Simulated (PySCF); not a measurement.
Computed shifts of a molecule C2H6O3Si, PBE/pcSseg-1 run with PySCF, GIAO, gas phase, atoms alike by connectivity averaged where their shifts nearly agree, in ppm (number of nuclei): ²⁹Si: -13.4 (1). ¹³C: 87.5 (2). ¹H: 5.00 (2), 4.71 (2), 2.64 (1), 1.96 (1). References: ¹⁷O against H2O (σ = 334.3 ppm); ²⁹Si against TMS (σ = 335.4 ppm); ¹³C against TMS (σ = 182.0 ppm); ¹H against TMS (σ = 31.49 ppm), references at their B3LYP-D3(BJ)/def2-TZVP geometries, non-relativistic. Geometry: r2SCAN-D4/def2-SVP. Other conformers were not sampled.

Problem. Which molecule gave these data?
A) O[Si]1(O)COC1
B) O=CCO[SiH2]O
C) C=CO[SiH](O)O
D) CO[SiH]1OCO1

Solution. A, O[Si]1(O)COC1
